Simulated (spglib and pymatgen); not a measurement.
```cif
data_Ba8Mo4O24Y4
_chemical_formula_sum 'Ba8 Y4 Mo4 O24'
_space_group_name_H-M_alt 'Fm-3m'
_space_group_IT_number 225
_space_group_name_Hall '-F 4 2 3'
_cell_length_a 8.51253
_cell_length_b 8.51253
_cell_length_c 8.51253
_cell_angle_alpha 90.000
_cell_angle_beta 90.000
_cell_angle_gamma 90.000
loop_
_atom_site_label
_atom_site_type_symbol
_atom_site_symmetry_multiplicity
_atom_site_Wyckoff_symbol
_atom_site_fract_x
_atom_site_fract_y
_atom_site_fract_z
_atom_site_occupancy
Ba1 Ba 8 c 0.25000 0.25000 0.25000 1
Y1 Y 4 b 0.50000 0.50000 0.50000 1
Mo1 Mo 4 a 0.00000 0.00000 0.00000 1
O1 O 24 e 0.00000 0.00000 0.23564 1
```

**Question.** Decompose the zone-centre vibrations into irreducible representations and say which are IR or Raman active.

**Answer.** Point group m-3m, 10 atoms in the primitive cell, 30 modes. Γ = A1g + Eg + T1g + 2T2g + 5T1u + T2u. Acoustic: T1u. IR active: 4T1u. Raman active: A1g + Eg + 2T2g. Silent: T1g + T2u. (Labels as in phonopy's character tables, standard setting.)

The structure is the DFT-relaxed one (GGA, GGA+U or r2SCAN) of Materials Project entry mp-1205669. (spglib and pymatgen; tolerance 0.01 Å.)
